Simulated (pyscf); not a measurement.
PySCF, gas phase, ωB97X-D3(BJ)/def2-SVP geometries.

Question: H₂N–B(NH₂)–OH + hydrogen chloride (HCl) -> H₂N–B(NH₂)–Cl + water (H₂O)
Surface: singlet. Broken: B–O, Cl–H. Formed: B–Cl, H–O. Give ΔE‡ and ΔE from B3LYP-D3(BJ)/def2-TZVP, relative to the separated reactants.

Answer: ΔE‡ = 19.7 kcal/mol, ΔE = +3.4 kcal/mol. ωB97M-D3(BJ)/def2-TZVP gives 19.3 kcal/mol and +3.3 kcal/mol. Zero-point energy shifts the barrier by +3.2 kcal/mol. It is a four-centre exchange, with an imaginary mode of 368i cm⁻¹. On the reactant side the descent ends in a complex, 7.5 kcal/mol under the separated species and 27.0 kcal/mol under the saddle at ωB97X-D3(BJ)/def2-TZVP. On the product side the descent ends in a complex (not fully relaxed), 4.5 kcal/mol under the separated species and 21.9 kcal/mol under the saddle at ωB97X-D3(BJ)/def2-TZVP. The products may also form a dative adduct at H₂N–B(NH₂)–Cl; it and routes through it were not searched. This is the saddle that the search found; another between the same sides may lie lower.
